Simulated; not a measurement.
A run for the program: R-CCSD(T)/aug-cc-pV(D+d)Z on CH3NO (SMILES NC=O) with ghost functions, monomers drawn apart or pushed together. Files ending in .json are basis or fitting sets from the Basis Set Exchange.

Input for the program:
```yaml
crystal:
  periodic: [false, false, false]
  atoms:
    - {symbol: N, position_ang: [0.07609715, -1.08307596, 5.16618383]}
    - {symbol: C, position_ang: [0.64727504, 0.11670151, 5.41223419]}
    - {symbol: O, position_ang: [0.87955112, 0.96163649, 4.57272596]}
    - {symbol: H, position_ang: [-0.18580985, -1.31659067, 4.21776694]}
    - {symbol: H, position_ang: [-0.08901112, -1.73990783, 5.90774709]}
    - {symbol: H, position_ang: [0.89114146, 0.26424713, 6.48008625]}
basis:
  gaussian:
    orbitals: aug-cc-pV_D+d_Z.json
    ghost_atoms:
      - {symbol: P, position_ang: [-0.46283783, -0.26473773, -0.37226288]}
      - {symbol: H, position_ang: [0.86824069, 0.18492822, -0.52117935]}
      - {symbol: H, position_ang: [-0.71969000, -0.34559994, -1.76635314]}
      - {symbol: H, position_ang: [-1.00911237, 1.02969466, -0.22386167]}
magnetization: {spin_polarized: false}
correlation: {method: ccsd_t, electrons: outside_noble_gas}
scf: {lower_state_search: off}
```

Program output:

```
Functional definition: HF
[...]
these checks for a lower state are left out or cut short: stability, starts, cluster_reference, orbital_swaps, neighbouring_geometries, increment
integrals: 0.41 GiB planned
1367 factors; integrals over basis functions are off by at most 1.3e-3 eV
mean field: 0.34 GiB planned
mean field evaluation 1: about -4594.4725 eV, gradient 4.0e1 eV
mean field evaluation 2: about -4594.4733 eV, gradient 4.0e1 eV
mean field evaluation 4: about -4597.6799 eV, gradient 4.1e0 eV
mean field evaluation 8: about -4597.7343 eV, gradient 3.8e-1 eV
mean field -4597.73589262 eV, -168.9636775964 hartree, gradient 1.5e-6 eV, S^2 0.000000; 0 other end points of the search recorded, 0 dependent functions left out
3 core orbitals not correlated
reference -4597.73589262 eV, -168.9636775964 hartree; 9, 9 occupied and 143, 143 virtual orbitals, 1367 factors
second order -13.87795927 eV of doubles, -0.00000000 eV of singles
coupled cluster: 1.23 GiB planned
cycle   1  -13.84628753 eV  change    3.2e-2 eV  update   1.0e-1
cycle   2  -14.21881836 eV  change   -3.7e-1 eV  update   3.2e-2
cycle   3  -14.32926317 eV  change   -1.1e-1 eV  update   1.8e-2
cycle   4  -14.32573020 eV  change    3.5e-3 eV  update   4.9e-3
cycle   5  -14.32142168 eV  change    4.3e-3 eV  update   2.2e-3
cycle   6  -14.32193629 eV  change   -5.1e-4 eV  update   7.0e-4
cycle   7  -14.32192062 eV  change    1.6e-5 eV  update   2.9e-4
cycle   8  -14.32173531 eV  change    1.9e-4 eV  update   1.1e-4
cycle   9  -14.32171298 eV  change    2.2e-5 eV  update   4.2e-5
cycle  10  -14.32174412 eV  change   -3.1e-5 eV  update   1.9e-5
cycle  11  -14.32172516 eV  change    1.9e-5 eV  update   7.3e-6
perturbative correction -0.51836057 eV, -0.0190493996 hartree
Total energy: -4612.57597834 eV, -169.5090406879 hartree
Checks for a lower state left out: stability, starts, cluster_reference, orbital_swaps, neighbouring_geometries, increment
```

The calculation finished and met its thresholds.

Cost: very roughly 29 core-seconds.
